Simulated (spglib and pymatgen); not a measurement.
Film: SmCd2, P6/mmm (No. 191), a = b = 4.9974 Å, c = 3.4715 Å, α = β = 90.00°, γ = 120.00°.

Substrate: AlN, P6₃mc (No. 186), a = b = 3.1286 Å, c = 5.0170 Å, α = β = 90.00°, γ = 120.00°; face (001).

Problem. How well do low-index faces of SmCd2 match AlN (001)? Give a small common cell within about 3 % in length and 1 % in angle.

Solution. Several could match; the one computed here: lattice matching after Zur and McGill, cells up to 250 Å², about 3 % in length and 1 % in angle, strain as put on the film; geometry alone, chemistry at the interface ignored.

| film face | film meshes | substrate meshes | area (Å²) | side 1 (Å) | side 2 (Å) | angle (°) | strain 1 (%) | strain 2 (%) |
|---|---|---|---|---|---|---|---|---|
| (001) | none | – | – | – | – | – | – | – |
| (100) | 14 | 29 | 245.8 | 14.34 | 17.42 | 79.8 | -0.7 | +1.8 |
| (110) | 6 | 21 | 178.0 | 9.39 | 19.03 | 85.3 | +0.6 | -1.9 |
| (101) | 5 | 16 | 135.6 | 10.84 | 13.64 | 66.6 | -2.3 | -0.2 |

AlN: Structure: Materials Project mp-661, relaxed with DFT.

Structure: Materials Project mp-30495, relaxed with DFT. Analysis: spglib and pymatgen, 0.01 Å.
